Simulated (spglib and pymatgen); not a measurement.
```yaml
crystal:
  lattice:
    - [0.00000, 3.57090, 3.57090]
    - [3.57090, 0.00000, 3.57090]
    - [3.57090, 3.57090, 0.00000]
  atoms:
    - { symbol: Tb, position: [0.25000, 0.25000, 0.25000] }
    - { symbol: Ho, position: [0.00000, 0.00000, 0.00000] }
    - { symbol: Co, position: [0.62509, 0.62509, 0.62509] }
    - { symbol: Co, position: [0.12473, 0.62509, 0.62509] }
    - { symbol: Co, position: [0.62509, 0.12473, 0.62509] }
    - { symbol: Co, position: [0.62509, 0.62509, 0.12473] }
```

Problem. Write the same structure as an XYZ file.

Solution. 
```xyz
6
Lattice="0.0000 3.5709 3.5709 3.5709 0.0000 3.5709 3.5709 3.5709 0.0000" Properties=species:S:1:pos:R:3 pbc="T T T"
Tb     1.7854     1.7854     1.7854
Ho     0.0000     0.0000     0.0000
Co     4.4643     4.4643     4.4643
Co     4.4643     2.6775     2.6775
Co     2.6775     4.4643     2.6775
Co     2.6775     2.6775     4.4643
```

Structure: Materials Project mp-1217482, relaxed with DFT. Worked out with spglib and pymatgen to 0.01 Å.
